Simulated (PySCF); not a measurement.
Computed shifts of a molecule C₂H₉NOSi₂, PBE0/pcSseg-1 (PySCF), GIAO, gas phase, atoms alike by connectivity averaged where their shifts nearly agree, in ppm (number of nuclei): ¹⁵N: 37.1 (1). ²⁹Si: -11.0 (1), -79.6 (1). ¹³C: 66.9 (1), 16.1 (1). ¹H: 5.22 (1), 4.72 (1), 3.78 (2), 3.69 (1), 1.76 (1), 1.43 (1), 1.21 (1), 1.03 (1). References: ¹⁵N against NH3 (σ = 267.4 ppm); ²⁹Si against TMS (σ = 352.7 ppm); ¹⁷O against H2O (σ = 334.2 ppm); ¹³C against TMS (σ = 186.3 ppm); ¹H against TMS (σ = 31.56 ppm), references at their B3LYP-D3(BJ)/def2-TZVP geometries, non-relativistic. Geometry: PBE0-D3(BJ)/def2-SVP. The values are those of a single conformer.

Which structure fits?
A) C/N=C(\[SiH3])[SiH2]O
B) N[Si@H]1OCC[SiH2]1
C) C[SiH2]O/C=N/[SiH3]
D) CO[Si@@H]1C[SiH2]N1

B, N[Si@H]1OCC[SiH2]1
